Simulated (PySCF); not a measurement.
Gas-phase reaction: Cl2 + 2 H2O → 2 HCl + H2O2

Computed with PySCF and rigid-rotor harmonic-oscillator thermochemistry at 1 bar. 'Table' is the NASA 1993 thermochemical table (part measured, part estimated). S°(298 K) at PBE0/def2-TZVP differs from the NASA 1993 table for H2O2 (-8 J/mol/K); whether the harmonic model or the table's entry is off was not settled. † marks an energy on the PBE0/def2-TZVP geometry and frequencies; other levels use their own. 6-31G* has spherical d functions here. All species are closed-shell singlets. No R ln 2 is added for the mirror-image form of H2O2. The harmonic model lacks anharmonicity and excited electronic states, which grow with temperature; levels with a mode under 35 cm⁻¹ are left out. Internal rotation in H2O2 is treated as a harmonic vibration of one conformer, which makes the entropy rough.

```json
[
 {"level": "table", "ΔH°(298 K), kJ": "162.7", "minus table": "-", "ΔG°(2000 K), kJ": "141.2"},
 {"level": "HF/6-31G*", "ΔH°(298 K), kJ": "118.5", "minus table": "-44.2", "ΔG°(2000 K), kJ": "112.7"},
 {"level": "PBE/def2-SVP", "ΔH°(298 K), kJ": "103.4", "minus table": "-59.3", "ΔG°(2000 K), kJ": "93.9"},
 {"level": "PBE0/def2-QZVP†", "ΔH°(298 K), kJ": "157.9", "minus table": "-4.8", "ΔG°(2000 K), kJ": "149.7"},
 {"level": "r2SCAN/def2-TZVP†", "ΔH°(298 K), kJ": "141.7", "minus table": "-21.0", "ΔG°(2000 K), kJ": "133.4"},
 {"level": "LDA/def2-TZVP†", "ΔH°(298 K), kJ": "146.1", "minus table": "-16.6", "ΔG°(2000 K), kJ": "137.9"},
 {"level": "ωB97M-V/def2-TZVP†", "ΔH°(298 K), kJ": "147.9", "minus table": "-14.8", "ΔG°(2000 K), kJ": "139.7"},
 {"level": "ωB97X-V/def2-TZVP†", "ΔH°(298 K), kJ": "139.3", "minus table": "-23.4", "ΔG°(2000 K), kJ": "131.1"}
]
```
